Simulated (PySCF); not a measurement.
Gas-phase reaction: AlOH + F2 = AlF2OH

Method: PySCF energies plus ideal-gas RRHO corrections (1 bar). † marks an energy on the PBE0/def2-TZVP geometry and frequencies; other levels use their own. MP2 and CCSD(T) freeze the core. All species are closed-shell singlets. AlF2OH: computed as isolated molecules; such fragments, hydroxides, amides, oligomers or adducts are transient or little studied in the gas. MP2 isn't extrapolated to the basis-set limit. CCSD(T) isn't extrapolated to the basis-set limit.

```
level                ΔH°(298 K), kJ
-------------------  --------------
CCSD(T)/def2-SVP†              -915
CCSD(T)/def2-TZVPP†               ?
M06-2X/def2-TZVP†              -960
MP2/def2-SVP†                  -970
MP2/def2-TZVPP†                -999
PBE/def2-SVP                   -869
PBE0/def2-SVP†                 -909
PBE0/def2-TZVP                    ?
LDA/def2-TZVP†                    ?
ωB97M-V/def2-TZVP†             -934
ωB97X-V/def2-TZVP†                ?
```

Q: What belongs in the gaps?

A: 
- CCSD(T)/def2-TZVPP†, ΔH°(298 K), kJ: -948
- PBE0/def2-TZVP, ΔH°(298 K), kJ: -931
- LDA/def2-TZVP†, ΔH°(298 K), kJ: -928
- ωB97X-V/def2-TZVP†, ΔH°(298 K), kJ: -944
